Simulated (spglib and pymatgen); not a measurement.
Space group C2/m (No. 12); a = 11.903 Å, b = 3.362 Å, c = 5.767 Å, α = 90.00°, β = 113.47°, γ = 90.00°

| atom | site | symmetry | x | y | z |
|---|---|---|---|---|---|
| Gd | 4i | m | 0.3916 | 0.0000 | 0.1815 |
| Mo | 4i | m | 0.1580 | 0.0000 | 0.3244 |
| C | 2a | 2/m | 0.0000 | 0.0000 | 0.0000 |
| C | 4i | m | 0.2503 | 0.0000 | 0.7305 |

Describe the stacking of atomic layers parallel to (100) and the surface mesh of an ideal cut.

Surface mesh 3.362 Å × 5.767 Å, angle 90.0°, area 19.39 Å². The stacking repeats (up to a lateral shift) every 5.459 Å. Layers (atoms within 0.1 Å grouped), per mesh:

```
layer  height (Å)  atoms  gap to next (Å)
-----  ----------  -----  ---------------
1            0.00     Gd             0.54
2            0.54     Mo             1.00
3            1.55     C2             1.00
4            2.55     Mo             0.54
5            3.09     Gd             1.18
6            4.28      C             1.18
```

Structure: Materials Project mp-12039, relaxed with DFT. (spglib and pymatgen; tolerance 0.01 Å.)
